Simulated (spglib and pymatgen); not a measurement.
Film: HfI3, P6₃/mcm (No. 193), a = b = 7.6280 Å, c = 6.4695 Å, α = β = 90.00°, γ = 120.00°.

Substrate: GaN, P6₃mc (No. 186), a = b = 3.1889 Å, c = 5.1924 Å, α = β = 90.00°, γ = 120.00°; face (100).

**Question.** Find a small coincidence cell for low-index faces of HfI3 on GaN (100), and its misfit.

**Answer.** Several could match; the one computed here: lattice matching after Zur and McGill, cells up to 250 Å², about 3 % in length and 1 % in angle, strain as put on the film; geometry alone, chemistry at the interface ignored.

```csv
film face,film meshes,substrate meshes,area (Å²),side 1 (Å),side 2 (Å),angle (°),strain 1 (%),strain 2 (%)
(001),none,–,–,–,–,–,–,–
(100),2,6,99.3,6.38,15.58,90.0,-1.4,+2.1
(110),2,10,165.6,6.38,25.96,90.0,-1.4,-1.7
(101),none,–,–,–,–,–,–,–
```

GaN: The structure is the DFT-relaxed one (GGA, GGA+U or r2SCAN) of Materials Project entry mp-804.

Coordinates from mp-568002 of the Materials Project (computed, not measured). Worked out with spglib and pymatgen to 0.01 Å.
